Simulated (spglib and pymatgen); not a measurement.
## Er$_{3}$GaS$_{6}$: one structure

The cell below is in an arbitrary setting: basis, origin, orientation and order of atoms are not standard.

```xyz
20
Lattice="10.5675 0.0000 0.0000 5.2837 -6.5706 0.0000 -5.2837 -6.5706 -6.3882" Properties=species:S:1:pos:R:3 pbc="T T T"
Er     7.6938    -3.9013    -3.2266
Er     0.4553    -6.4852    -3.8082
Er     3.7843    -3.9013    -3.2266
Er    11.0228    -3.9287    -0.6140
Er     7.6938    -6.5127    -0.0325
Er    14.3517    -6.5127    -0.0325
Ga     0.4553    -9.1311    -6.1935
Ga     5.7390    -7.8535    -2.9993
S      4.0181   -11.3640    -5.1241
S      5.7390    -2.3519    -2.0561
S      9.3018    -5.6205    -1.9300
S      2.1762    -5.6205    -1.9300
S      5.7390    -5.7395    -2.0640
S      7.4599   -11.3640    -5.1241
S      2.2099    -2.1614    -1.8446
S      0.4553   -11.2451    -5.2581
S      5.7390    -8.0620    -5.2502
S     -1.2993    -2.1614    -1.8446
S      2.2099    -8.2526    -5.0387
S     -1.2993    -8.2526    -5.0387
```

Task: Reduce this cell to its standard setting and name the space group.

Result: Orthorhombic, point group mm2, Pearson symbol oS40; the primitive cell holds 20 atoms. Sites, in one of the equivalent choices of origin:

Space group Cmc2₁ (No. 36); a = 10.5675 Å, b = 13.1412 Å, c = 6.3882 Å, α = 90.00°, β = 90.00°, γ = 90.00°

```csv
atom,site,symmetry,x,y,z
Er,4a,m..,0.0000,0.5973,0.3371
Er,8b,1,0.3150,0.4006,0.2461
Ga,4a,m..,0.0000,0.2014,0.2105
S,4a,m..,0.0000,0.0405,0.0641
S,4a,m..,0.0000,0.2173,0.5629
S,8b,1,0.3372,0.0315,0.0431
S,8b,1,0.1660,0.2682,0.0298
```

The structure is the DFT-relaxed one (GGA, GGA+U or r2SCAN) of Materials Project entry mp-7290. By spglib and pymatgen, symprec 0.01 Å.
